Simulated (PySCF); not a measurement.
Gas-phase reaction: 2 H + CCl₃ → CH₂Cl + 2 Cl

Computed with PySCF and rigid-rotor harmonic-oscillator thermochemistry at 1 bar. † marks an energy on the PBE0/def2-TZVP geometry and frequencies; other levels use their own. CCSD(T) freezes the core. Open shells (unrestricted): H (multiplicity 2), CCl₃ (multiplicity 2), CH₂Cl (multiplicity 2), Cl (multiplicity 2). Spin-orbit splitting is ignored; it lowers the true energy and changes the entropy of Cl. CH₂Cl: computed as isolated molecules; such fragments, hydroxides, amides, oligomers or adducts are transient or little studied in the gas. CCSD(T) isn't extrapolated to the basis-set limit.

```
level               ΔH°(298 K), kJ
------------------  --------------
CCSD(T)/def2-SVP†                …
HF/def2-TZVP†                 -240
M06-2X/def2-TZVP†                …
PBE/def2-TZVP†                 -93
PBE0/def2-QZVP†               -125
PBE0/def2-TZVP                   …
ωB97M-V/def2-TZVP†            -135
```

### Question
Some entries are withheld; supply them.

### Answer

- CCSD(T)/def2-SVP†, ΔH°(298 K), kJ: -185
- M06-2X/def2-TZVP†, ΔH°(298 K), kJ: -136
- PBE0/def2-TZVP, ΔH°(298 K), kJ: -122
